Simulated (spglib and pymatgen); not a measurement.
Space group P2/m (No. 10); a = 9.2825 Å, b = 2.8559 Å, c = 9.3744 Å, α = γ = 90.00°, β = 91.87°

| atom | site | symmetry | x | y | z |
|---|---|---|---|---|---|
| Mn | 1f | 2/m | 0.0000 | 0.5000 | 0.5000 |
| Mn | 2m | m | 0.0131 | 0.0000 | 0.7648 |
| Mn | 1d | 2/m | 0.5000 | 0.0000 | 0.0000 |
| Mn | 2n | m | 0.2343 | 0.5000 | 0.0208 |
| O | 2n | m | 0.0917 | 0.5000 | 0.1597 |
| O | 2m | m | 0.0975 | 0.0000 | 0.4103 |
| O | 2n | m | 0.1104 | 0.5000 | 0.6742 |
| O | 2m | m | 0.8528 | 0.0000 | 0.0795 |
| O | 2n | m | 0.5998 | 0.5000 | 0.0937 |
| O | 2m | m | 0.3350 | 0.0000 | 0.1144 |

Which lines does a powder of this crystal give with neutron radiation (λ = 1.5401 Å)?

Simulated powder pattern, neutron, λ = 1.5401 Å (kinematic, ideal powder, no thermal factors, coherent scattering alone; the 30 strongest lines at most, above 1 %, up to 2θ = 90°):

| 2θ (°) | d (Å) | I/Imax (%) | hkl |
|---|---|---|---|
| 9.43 | 9.369 | 34 | (001) |
| 9.52 | 9.277 | 34 | (100) |
| 36.82 | 2.438 | 44 | (012) |
| 36.92 | 2.432 | 33 | (210) |
| 37.95 | 2.368 | 27 | (-1 1 2) |
| 38.02 | 2.364 | 55 | (-2 1 1) |
| 38.28 | 2.349 | 62 | (112) |
| 38.39 | 2.342 | 69 | (004) |
| 38.78 | 2.319 | 92 | (400) |
| 39.32 | 2.289 | 33 | (-1 0 4) |
| 40.32 | 2.234 | 30 | (401) |
| 41.50 | 2.174 | 94 | (-2 1 2) |
| 42.11 | 2.143 | 100 | (212) |
| 42.62 | 2.119 | 27 | (-2 0 4) |
| 44.08 | 2.052 | 19 | (402) |
| 46.90 | 1.935 | 20 | (-2 1 3) |
| 47.89 | 1.897 | 23 | (-3 0 4) |
| 49.04 | 1.855 | 17 | (500) |
| 76.81 | 1.240 | 17 | (316) |
| 78.33 | 1.219 | 45 | (024) |
| 78.59 | 1.216 | 62 | (420) |
| 78.93 | 1.212 | 22 | (-1 2 4) |
| 79.58 | 1.203 | 21 | (421) |
| 81.13 | 1.184 | 20 | (-2 2 4) |
| 82.74 | 1.165 | 21 | (416) |
| 83.05 | 1.162 | 18 | (614) |
| 84.90 | 1.141 | 21 | (-3 2 4) |
| 87.10 | 1.118 | 67 | (-5 1 6) |
| 87.14 | 1.117 | 18 | (317)+(802) |
| 88.12 | 1.107 | 21 | (-3 0 8) |

Coordinates from mp-796336 of the Materials Project (computed, not measured). Analysis: spglib and pymatgen, 0.01 Å.
